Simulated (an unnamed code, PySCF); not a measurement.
The pair A = CH3F (SMILES CF) (first 5 atoms), B = AsH3 (SMILES [AsH3]); geometry from B3LYP-D3(BJ)/def2-TZVP.
(charge 0, multiplicity 1):
```xyz
9

C     -0.24475    -0.28545    -0.35939
F     -0.11526     0.89326     0.37138
H     -0.22008    -1.12655     0.33353
H     -1.19495    -0.26109    -0.89349
H      0.58392    -0.35037    -1.06503
As     0.16457    -0.11182     3.42922
H      0.33760    -0.11953     4.94621
H     -0.86673     1.00635     3.48740
H      1.31420     0.86762     3.23834
```

Correlated levels freeze the cores. Filled d and f shells under p-block atoms count as core. CBS(a, b) extrapolates the correlation energy as X⁻³ and adds the Hartree–Fock energy of set b. MP2 and its Hartree–Fock in aug-cc-pVTZ are density fitted.

Programs: unnamed code (Gaussian orbitals); PySCF for the dispersion terms.

The monomers are drawn apart, rigid, along the line of their centres of mass. Counterpoise-corrected interaction energies (kcal/mol):

```
level                                                     R = 4.751 Å  R = 6.044 Å
--------------------------------------------------------  -----------  -----------
PBE/def2-TZVPPD                                               -0.3598      -0.0947
PBE-D3(BJ)/def2-TZVPPD                                        -0.5918      -0.1545
wB97M-V/def2-TZVPPD                                           -0.5141      -0.1500
MP2/CBS(aug-cc-pVDZ, aug-cc-pVTZ) + ΔCCSD(T)/aug-cc-pVDZ      -0.5245      -0.1544
```

### Question
R is the distance of the centres of mass. Find the local exponent m of E ∝ R⁻ᵐ between the two points.

### Answer

m = ln(E₁/E₂)/ln(R₂/R₁): PBE/def2-TZVPPD 5.5; PBE-D3(BJ)/def2-TZVPPD 5.6; wB97M-V/def2-TZVPPD 5.1; MP2/CBS(aug-cc-pVDZ, aug-cc-pVTZ) + ΔCCSD(T)/aug-cc-pVDZ 5.1. For scale, two fixed dipoles give m = 3, dipole and quadrupole 4, quadrupoles 5, and dispersion or dipole-induced dipole 6 at long range; at these distances several terms mix, and what is left of overlap and damping shifts m, so it need not match one of them.

The unnamed code is a quantum-chemistry and plane-wave program.
